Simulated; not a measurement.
A self-consistent single point of AgCl (I4mm, 2 atoms in the cell) with the unnamed code.

Level of theory: PBE (plane waves, PAW; the unnamed code).

The change in words: lattice scaled by 0.98; basis.ecutwfc: 420 eV → 295 eV. Reference geometry:
```
AgCl
1.0
    0.00000     2.76112     2.76112
    2.76112     0.00000     2.76112
    2.76112     2.76112     0.00000
Ag Cl
1 1
Direct
  0.00905   0.00905   0.99095
  0.50000   0.50000   0.50000
```

Reference input (self-consistent single point, DFT, PBE, plane waves, default PAW files): basis.ecutwfc = 420 eV; kpoints.mp_grid.grid = 8 8 8; hamiltonian.xc = pbe; hamiltonian.pseudopotentials = {kind: paw} (the program's default PAW files); scf.occupations.method = fermi_dirac; scf.occupations.width = 0.02 eV. This run's input differs from it in these lines:

Input for the unnamed code:
```diff
@@ -2,5 +2,5 @@
   lattice:
-    - [0.00000000, 2.76112500, 2.76112500]
-    - [2.76112500, 0.00000000, 2.76112500]
-    - [2.76112500, 2.76112500, 0.00000000]
+    - [0.00000000, 2.70590200, 2.70590200]
+    - [2.70590200, 0.00000000, 2.70590200]
+    - [2.70590200, 2.70590200, 0.00000000]
   atoms:
@@ -9,3 +9,3 @@
 basis:
-  ecutwfc: 420.0
+  ecutwfc: 295.0
 kpoints:
```

Output (repeated stretches shortened):

```
SCF iter   1: F=—  HF=-8670.673740 eV  |F-HF|=—  |Δ(HF+E_count)|=         —  Δρ=5.88e-3  dr2=5.14e-3  ethr=1.77e-3  ⟨swp⟩=5.4  Hψ=4809  notcnv=0
all-band conjugate gradients solve this SCF's bands
preconditioner: auto → none
SCF iter   2: F=—  HF=-8670.673153 eV  |F-HF|=—  |Δ(HF+E_count)|=   5.87e-4  Δρ=2.16e-3  dr2=1.43e-3  ethr=1.98e-5  ⟨swp⟩=2.0  Hψ=2478  notcnv=0
SCF iter   3: F=—  HF=-8670.673045 eV  |F-HF|=—  |Δ(HF+E_count)|=   1.08e-4  Δρ=1.16e-3  dr2=1.01e-4  ethr=5.49e-6  ⟨swp⟩=2.0  Hψ=1559  notcnv=0
SCF iter   4: F=—  HF=-8670.673160 eV  |F-HF|=—  |Δ(HF+E_count)|=   1.15e-4  Δρ=3.00e-4  dr2=1.67e-5  ethr=3.90e-7  ⟨swp⟩=2.1  Hψ=1700  notcnv=0
SCF iter   5: F=—  HF=-8670.673163 eV  |F-HF|=—  |Δ(HF+E_count)|=   3.16e-6  Δρ=7.02e-5  dr2=6.63e-7  ethr=6.42e-8  ⟨swp⟩=2.0  Hψ=1467  notcnv=0
SCF iter   6: F=-8670.673164 eV  HF=-8670.673164 eV  |F-HF|=1.32e-8  |Δ(HF+E_count)|=   1.15e-6  Δρ=7.90e-6  dr2=2.22e-8  ethr=3.85e-10  ⟨swp⟩=5.0  Hψ=4361  notcnv=0
SCF 1 converged in 6 iterations: F = -8670.673164 eV  dr2 = 2.22e-8
Free energy (F): -8670.673164 eV
Internal energy: -8670.673164 eV  (E = F + TS)
E sigma→0 (E₀):  -8670.673164 eV
Fermi energy:    9.872418 eV
--- Forces (eV/Å), atoms counted from 1 ---
  atom   1  Ag     0.00000000    -0.00000000    -0.09821691
  atom   2  Cl     0.00000000     0.00000000     0.09819936
--- Stress (GPa, compression-positive) ---
        5.953413       0.000000       0.000000
        0.000000       5.953413       0.000000
        0.000000       0.000000       6.132674
  P = ⅓ Tr σ = 6.0132 GPa (60.132 kbar)
  The stress holds the Pulay correction. Without it, at fixed plane waves, as pw.x and ABINIT print it: P = -0.2289 GPa
```

The run converged in 6 iterations. Against the reference run the free energy goes up by 105 meV/atom, the pressure goes from 2.33 to 6.01 GPa, the largest force goes from 0.064 to 0.098 eV/Å and the gap on the mesh goes from 0.912 to 0.933 eV.

The starting cell has typed, rounded lattice constants, without a prior relaxation at this level. Its lattice was rescaled by up to half a per cent. One atom was moved a little off its site on purpose. For this run, on top of that: lattice scaled by 0.98. The unnamed code's pressure includes its estimate of the finite-basis (Pulay) stress. Without the estimate this run gives -0.23 GPa. The cutoff lies below the one recommended for these files.
